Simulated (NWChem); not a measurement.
```json
[
 {"": "A", "SMILES": "C=CB(F)F", "formula": "C2H3BF2", "geometry optimised at": "PBE0/def2-SVP"},
 {"": "B", "SMILES": "C=[CH][Al]([F])[F]", "formula": "C2H3AlF2", "geometry optimised at": "PBE0/def2-SVP"},
 {"": "C", "SMILES": "C=[CH][Ga]([F])[F]", "formula": "C2H3F2Ga", "geometry optimised at": "PBE0/def2-SVP"},
 {"": "D", "SMILES": "C=[CH][In]([F])[F]", "formula": "C2H3F2In", "geometry optimised at": "PBE0/def2-SVP"}
]
```

Question: Rank by static isotropic polarisability, lowest first, as NWChem gives it at PBE/def2-SVPD; def2 core potentials past Kr. Flexible species stand in one conformer each, which need not be the lowest.

Answer: A (40.4 bohr³), B (48.6 bohr³), C (51.7 bohr³), D (60.0 bohr³)
